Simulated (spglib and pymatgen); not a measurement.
```cif
data_Co45Ga6Nd6
_chemical_formula_sum 'Nd6 Ga6 Co45'
_space_group_name_H-M_alt 'R-3m :H'
_space_group_IT_number 166
_space_group_name_Hall '-R 3 2"'
_cell_length_a 8.45364
_cell_length_b 8.45364
_cell_length_c 12.28540
_cell_angle_alpha 90.000
_cell_angle_beta 90.000
_cell_angle_gamma 120.000
loop_
_atom_site_label
_atom_site_type_symbol
_atom_site_symmetry_multiplicity
_atom_site_Wyckoff_symbol
_atom_site_fract_x
_atom_site_fract_y
_atom_site_fract_z
_atom_site_occupancy
Nd1 Nd 6 c 0.00000 0.00000 0.35126 1
Ga1 Ga 6 c 0.00000 0.00000 0.10691 1
Co1 Co 9 d 0.50000 0.50000 0.50000 1
Co2 Co 18 f 0.00000 0.28629 0.00000 1
Co3 Co 18 h 0.50059 0.00119 0.15143 1
```

Q: Which lines does a powder of this crystal give with Cu Kα radiation (λ = 1.54184 Å)?

A: Simulated powder pattern, Cu Kα, λ = 1.54184 Å (kinematic, ideal powder, no thermal factors, no anomalous dispersion; the 30 strongest lines at most, above 1 %, up to 2θ = 90°):

```json
[
 {"2θ (°)": "25.39", "I/Imax (%)": "7.2", "hkl": "(0 2 -2 1)"},
 {"2θ (°)": "30.39", "I/Imax (%)": "29", "hkl": "(1 1 -2 3)"},
 {"2θ (°)": "31.59", "I/Imax (%)": "19", "hkl": "(1 0 -1 4)"},
 {"2θ (°)": "33.19", "I/Imax (%)": "7.9", "hkl": "(2 1 -3 1)"},
 {"2θ (°)": "35.58", "I/Imax (%)": "6.6", "hkl": "(1 2 -3 2)"},
 {"2θ (°)": "36.83", "I/Imax (%)": "49", "hkl": "(3 0 -3 0)"},
 {"2θ (°)": "38.25", "I/Imax (%)": "52", "hkl": "(0 2 -2 4)"},
 {"2θ (°)": "42.79", "I/Imax (%)": "82", "hkl": "(2 2 -4 0)"},
 {"2θ (°)": "43.15", "I/Imax (%)": "100", "hkl": "(3 0 -3 3)+(0 3 -3 3)"},
 {"2θ (°)": "44.05", "I/Imax (%)": "33", "hkl": "(2 1 -3 4)"},
 {"2θ (°)": "44.23", "I/Imax (%)": "35", "hkl": "(0006)"},
 {"2θ (°)": "44.41", "I/Imax (%)": "16", "hkl": "(2 0 -2 5)"},
 {"2θ (°)": "48.47", "I/Imax (%)": "35", "hkl": "(2 2 -4 3)"},
 {"2θ (°)": "49.46", "I/Imax (%)": "5.8", "hkl": "(1 1 -2 6)"},
 {"2θ (°)": "52.14", "I/Imax (%)": "5.1", "hkl": "(0 4 -4 2)"},
 {"2θ (°)": "54.15", "I/Imax (%)": "5.2", "hkl": "(1 3 -4 4)"},
 {"2θ (°)": "56.83", "I/Imax (%)": "4.8", "hkl": "(2 3 -5 2)"},
 {"2θ (°)": "58.88", "I/Imax (%)": "5.2", "hkl": "(0 3 -3 6)+(3 0 -3 6)"},
 {"2θ (°)": "62.39", "I/Imax (%)": "15", "hkl": "(1 4 -5 3)+(4 1 -5 3)"},
 {"2θ (°)": "62.69", "I/Imax (%)": "11", "hkl": "(2 1 -3 7)"},
 {"2θ (°)": "63.09", "I/Imax (%)": "16", "hkl": "(3 2 -5 4)"},
 {"2θ (°)": "63.23", "I/Imax (%)": "16", "hkl": "(2 2 -4 6)"},
 {"2θ (°)": "70.71", "I/Imax (%)": "13", "hkl": "(3 3 -6 3)"},
 {"2θ (°)": "75.34", "I/Imax (%)": "12", "hkl": "(2 4 -6 4)"},
 {"2θ (°)": "78.37", "I/Imax (%)": "20", "hkl": "(6 0 -6 0)"},
 {"2θ (°)": "78.89", "I/Imax (%)": "8.0", "hkl": "(3 2 -5 7)"},
 {"2θ (°)": "79.25", "I/Imax (%)": "8.7", "hkl": "(5 1 -6 4)"},
 {"2θ (°)": "80.65", "I/Imax (%)": "16", "hkl": "(3 0 -3 9)+(0 3 -3 9)"},
 {"2θ (°)": "81.89", "I/Imax (%)": "8.4", "hkl": "(0 4 -4 8)"},
 {"2θ (°)": "86.32", "I/Imax (%)": "5.0", "hkl": "(5 2 -7 3)+(2 5 -7 3)"}
]
```

Coordinates from mp-1190065 of the Materials Project (computed, not measured). Analysis: spglib and pymatgen, 0.01 Å.
